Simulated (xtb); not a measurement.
Job for xtb: GFN2-xTB on C2H6GeO (SMILES C=[CH][GeH2][OH]), a point of a torsion scan.

```
$ xtb mol.xyz --gfn 2 --sp --chrg 0 --uhf 0
10

C      1.85012994    -0.07846651     0.13565700
C      0.70607257     0.14526145    -0.48781573
Ge    -1.01271106     0.37341579     0.42319305
O     -2.13255073    -0.85221407    -0.12261950
H      1.90121151    -0.12837774     1.21223430
H      2.78377603    -0.21228974    -0.39055658
H      0.69271027     0.19488743    -1.57095440
H     -1.75585379     1.63180595     0.08514150
H     -0.85632621     0.23138862     1.92030112
H     -1.76790584    -1.69171726    -0.39196790
```

Program output:

```
[...]
           -------------------------------------------------
          |                Calculation Setup                |
           -------------------------------------------------



           -------------------------------------------------
          |                 G F N 2 - x T B                 |
           -------------------------------------------------

        Reference                      10.1021/acs.jctc.8b01176
      * Hamiltonian:
        H0-scaling (s, p, d)           1.850000    2.230000    2.230000
        zeta-weighting                 0.500000
      * Dispersion:
        s8                             2.700000
        a1                             0.520000
        a2                             5.000000
        s9                             5.000000
      * Repulsion:
        kExp                           1.500000    1.000000
        rExp                           1.000000
      * Coulomb:
        alpha                          2.000000
        third order                    shell-resolved
        anisotropic                    true
        a3                             3.000000
        a5                             4.000000
        cn-shift                       1.200000
        cn-exp                         4.000000
        max-rad                        5.000000


          ...................................................
          :                      SETUP                      :
          :.................................................:
          :  # basis functions                  28          :
          :  # atomic orbitals                  27          :
          :  # shells                           15          :
          :  # electrons                        24          :
          :  max. iterations                   250          :
          :  Hamiltonian                  GFN2-xTB          :
          :  restarted?                      false          :
          :  GBSA solvation                  false          :
          :  PC potential                    false          :
          :  electronic temp.          300.0000000     K    :
          :  accuracy                    1.0000000          :
          :  -> integral cutoff          0.2500000E+02      :
          :  -> integral neglect         0.1000000E-07      :
          :  -> SCF convergence          0.1000000E-05 Eh   :
          :  -> wf. convergence          0.1000000E-03 e    :
          :  Broyden damping             0.4000000          :
          :  net charge                          0          :
          :  unpaired electrons                  0          :
          ...................................................

 iter      E             dE          RMSdq      gap      omega  full diag
   1    -13.2125155 -0.132125E+02  0.688E+00    4.93       0.0  T
   2    -13.2197842 -0.726869E-02  0.838E+00    4.02       1.0  T
   3    -13.4428279 -0.223044E+00  0.380E+00    4.72       1.0  T
   4    -13.4284610  0.143670E-01  0.215E+00    4.70       1.0  T
   5    -13.4496854 -0.212244E-01  0.323E-01    4.79       1.0  T
   6    -13.4500563 -0.370883E-03  0.234E-01    4.82       1.0  T
   7    -13.4501222 -0.659549E-04  0.969E-02    4.81       1.0  T
   8    -13.4501271 -0.484233E-05  0.206E-02    4.80       1.5  T
   9    -13.4501277 -0.670845E-06  0.658E-03    4.80       4.8  T
  10    -13.4501278 -0.198475E-07  0.143E-03    4.80      22.0  T
  11    -13.4501278 -0.138018E-08  0.306E-04    4.80     103.4  T
  12    -13.4501278 -0.133198E-09  0.593E-05    4.80     533.2  T

   *** convergence criteria satisfied after 12 iterations ***

         #    Occupation            Energy/Eh            Energy/eV
      -------------------------------------------------------------
         1        2.0000           -0.6808265             -18.5262
       ...           ...                  ...                  ...
         6        2.0000           -0.5041073             -13.7175
         7        2.0000           -0.4767260             -12.9724
         8        2.0000           -0.4711775             -12.8214
         9        2.0000           -0.4640866             -12.6284
        10        2.0000           -0.4292320             -11.6800
        11        2.0000           -0.4207495             -11.4492
        12        2.0000           -0.4094107             -11.1406 (HOMO)
        13                         -0.2329156              -6.3380 (LUMO)
        14                         -0.0969097              -2.6370
        15                         -0.0931340              -2.5343
        16                         -0.0587004              -1.5973
        17                         -0.0401272              -1.0919
       ...                                ...                  ...
        27                          1.0838896              29.4941
      -------------------------------------------------------------
                  HL-Gap            0.1764951 Eh            4.8027 eV
             Fermi-level           -0.3211631 Eh           -8.7393 eV

 SCC (total)                   0 d,  0 h,  0 min,  0.005 sec
 SCC setup                      ...        0 min,  0.000 sec (  1.226%)
 Dispersion                     ...        0 min,  0.000 sec (  0.997%)
 classical contributions        ...        0 min,  0.000 sec (  0.778%)
 integral evaluation            ...        0 min,  0.001 sec ( 15.799%)
 iterations                     ...        0 min,  0.002 sec ( 49.449%)
 molecular gradient             ...        0 min,  0.001 sec ( 29.586%)
 printout                       ...        0 min,  0.000 sec (  1.989%)

         :::::::::::::::::::::::::::::::::::::::::::::::::::::
         ::                     SUMMARY                     ::
         :::::::::::::::::::::::::::::::::::::::::::::::::::::
         :: total energy             -13.302948416202 Eh    ::
         :: gradient norm              0.002065873081 Eh/a0 ::
         :: HOMO-LUMO gap              4.802675174110 eV    ::
         ::.................................................::
         :: SCC energy               -13.450122826055 Eh    ::
         :: -> isotropic ES            0.021640582633 Eh    ::
         :: -> anisotropic ES          0.001413768738 Eh    ::
         :: -> anisotropic XC          0.006233635516 Eh    ::
         :: -> dispersion             -0.004896011458 Eh    ::
         :: repulsion energy           0.147174409852 Eh    ::
         :: add. restraining           0.000000000000 Eh    ::
         :: total charge              -0.000000000000 e     ::
         :::::::::::::::::::::::::::::::::::::::::::::::::::::

           -------------------------------------------------
          |                Property Printout                |
           -------------------------------------------------

    * Orbital Energies and Occupations

         #    Occupation            Energy/Eh            Energy/eV
      -------------------------------------------------------------
         1        2.0000           -0.6808265             -18.5262
         2        2.0000           -0.6342711             -17.2594
         3        2.0000           -0.6133383             -16.6898
         4        2.0000           -0.5550048             -15.1024
         5        2.0000           -0.5385147             -14.6537
         6        2.0000           -0.5041073             -13.7175
         7        2.0000           -0.4767260             -12.9724
         8        2.0000           -0.4711775             -12.8214
         9        2.0000           -0.4640866             -12.6284
        10        2.0000           -0.4292320             -11.6800
        11        2.0000           -0.4207495             -11.4492
        12        2.0000           -0.4094107             -11.1406 (HOMO)
        13                         -0.2329156              -6.3380 (LUMO)
        14                         -0.0969097              -2.6370
        15                         -0.0931340              -2.5343
        16                         -0.0587004              -1.5973
        17                         -0.0401272              -1.0919
        18                          0.0768992               2.0925
        19                          0.1153991               3.1402
        20                          0.1554948               4.2312
        21                          0.1817823               4.9465
        22                          0.2432752               6.6199
        23                          0.3723317              10.1317
       ...                                ...                  ...
        27                          1.0838896              29.4941
      -------------------------------------------------------------
                  HL-Gap            0.1764951 Eh            4.8027 eV
             Fermi-level           -0.3211631 Eh           -8.7393 eV

     #   Z          covCN         q      C6AA      α(0)
     1   6 C        2.853    -0.073    29.816     8.950
     2   6 C        2.795    -0.082    30.034     8.978
     3  32 Ge       3.568     0.213   168.436    23.353
     4   8 O        1.587    -0.459    22.061     6.338
     5   1 H        0.926     0.046     2.365     2.405
     6   1 H        0.926     0.042     2.425     2.435
     7   1 H        0.925     0.043     2.408     2.427
     8   1 H        0.938    -0.010     3.242     2.815
     9   1 H        0.935    -0.025     3.531     2.938
    10   1 H        0.810     0.305     0.705     1.319

 Mol. C6AA /au·bohr⁶  :       1414.293293
 Mol. C8AA /au·bohr⁸  :      55373.388220
 Mol. α(0) /au        :         61.956419


Wiberg/Mayer (AO) data.
largest (>0.10) Wiberg bond orders for each atom

 ---------------------------------------------------------------------------
     #   Z sym  total        # sym  WBO       # sym  WBO       # sym  WBO
 ---------------------------------------------------------------------------
     1   6 C    3.991 --     2 C    1.987     5 H    0.973     6 H    0.971
     2   6 C    3.980 --     1 C    1.987     7 H    0.956     3 Ge   0.866
     3  32 Ge   3.799 --     4 O    1.185     2 C    0.866     8 H    0.827
                             9 H    0.821
     4   8 O    2.202 --     3 Ge   1.185    10 H    0.881
     5   1 H    0.998 --     1 C    0.973
     6   1 H    0.998 --     1 C    0.971
     7   1 H    0.998 --     2 C    0.956
     8   1 H    1.000 --     3 Ge   0.827
     9   1 H    0.999 --     3 Ge   0.821
    10   1 H    0.907 --     4 O    0.881
 ---------------------------------------------------------------------------

Topologies differ in total number of bonds
Writing topology from bond orders to xtbtopo.mol

molecular dipole:
                 x           y           z       tot (Debye)
 q only:        0.575      -0.153      -0.038
   full:        0.802      -0.329      -0.192       2.257
molecular quadrupole (traceless):
                xx          xy          yy          xz          yz          zz
 q only:       -3.881       0.028       3.004       0.363       0.884       0.877
  q+dip:       -4.383      -0.449       2.133       0.743       0.346       2.250
   full:       -4.857       0.060       3.509       0.316       0.766       1.348


           -------------------------------------------------
          | TOTAL ENERGY              -13.302948416202 Eh   |
          | GRADIENT NORM               0.002065873081 Eh/α |
          | HOMO-LUMO GAP               4.802675174110 eV   |
           -------------------------------------------------

------------------------------------------------------------------------
------------------------------------------------------------------------
 total:
 SCF:
Note: The following floating-point exceptions are signalling: IEEE_UNDERFLOW_FLAG IEEE_DENORMAL
normal termination of xtb
```

The run finished.

Cost: around 0.020 core-seconds (rough).
